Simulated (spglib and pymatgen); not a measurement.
This cell was written in a non-standard basis with a shifted origin.

```xyz
12
Lattice="-7.6560 4.0297 -0.9647 1.8149 2.7355 -2.9762 4.0721 -11.4057 -1.4032" Properties=species:S:1:pos:R:3 pbc="T T T"
Au    -6.1571     0.5951    -1.5594
Au    -1.4544    -0.1378    -2.6639
Au     2.4708    -6.7319    -3.0328
Au    -2.2973    -6.1707    -2.1259
Mg     1.1461    -0.8291    -1.7136
Mg    -3.9868    -1.2246    -1.9086
Mg    -0.1296    -6.0406    -3.9831
Mg    -2.6527    -1.6154    -4.7529
Yb    -3.3881     2.1158    -1.7718
Yb     0.3325     2.4202    -2.5217
Yb     2.2360    -3.6303    -3.6237
Yb    -1.2195    -3.2394    -2.0730
```

Determine the space group and list the independent atoms.

Orthorhombic, point group mmm, Pearson symbol oP12; the primitive cell holds 12 atoms. Sites, in one of the equivalent choices of origin:

Space group Pnma (No. 62); a = 7.2954 Å, b = 4.4311 Å, c = 8.7054 Å, α = β = γ = 90.00°

```json
[
 {"atom": "Yb", "site": "4c", "symmetry": ".m.", "x": "0.0375", "y": "0.2500", "z": "0.6751"},
 {"atom": "Mg", "site": "4c", "symmetry": ".m.", "x": "0.1377", "y": "0.2500", "z": "0.0597"},
 {"atom": "Au", "site": "4c", "symmetry": ".m.", "x": "0.2592", "y": "0.2500", "z": "0.3712"}
]
```

The structure is the DFT-relaxed one (GGA, GGA+U or r2SCAN) of Materials Project entry mp-11080. By spglib and pymatgen, symprec 0.01 Å.
